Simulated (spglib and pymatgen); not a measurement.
**ZnSnP2 in P-4m2**

Space group P-4m2 (No. 115); a = 4.004 Å, b = 4.004 Å, c = 5.623 Å, α = 90.00°, β = 90.00°, γ = 90.00°

```
atom  site  symmetry       x       y       z
----  ----  --------  ------  ------  ------
Zn      1a      -4m2  0.0000  0.0000  0.0000
Sn      1c      -4m2  0.5000  0.5000  0.5000
P       2g      2mm.  0.0000  0.5000  0.2271
```

In a 2×2×2 supercell of the conventional cell, repeated periodically, the Sn atom at (0.5000, 0.5000, 0.5000) of the first cell is replaced by Sc; no atom relaxes.

### Question
Which space group has the crystal after this change?

### Answer
Tetragonal, point group -42m (order 8, from 8), Pearson symbol tP32. Sites in one of the equivalent settings:

Space group P-4m2 (No. 115); a = b = 8.008 Å, c = 11.246 Å, α = β = γ = 90.00°

| atom | site | symmetry | x | y | z |
|---|---|---|---|---|---|
| Zn | 8l | 1 | 0.2500 | 0.2500 | 0.2500 |
| Sc | 1a | -4m2 | 0.0000 | 0.0000 | 0.0000 |
| Sn | 1d | -4m2 | 0.0000 | 0.0000 | 0.5000 |
| Sn | 2g | 2mm. | 0.0000 | 0.5000 | 0.0000 |
| Sn | 2g | 2mm. | 0.0000 | 0.5000 | 0.5000 |
| Sn | 1b | -4m2 | 0.5000 | 0.5000 | 0.0000 |
| Sn | 1c | -4m2 | 0.5000 | 0.5000 | 0.5000 |
| P | 4j | .m. | 0.0000 | 0.2500 | 0.1365 |
| P | 4j | .m. | 0.2500 | 0.0000 | 0.3635 |
| P | 4k | .m. | 0.5000 | 0.2500 | 0.1365 |
| P | 4k | .m. | 0.2500 | 0.5000 | 0.3635 |

The structure is the DFT-relaxed one (GGA, GGA+U or r2SCAN) of Materials Project entry mp-1215429. Worked out with spglib and pymatgen to 0.01 Å.
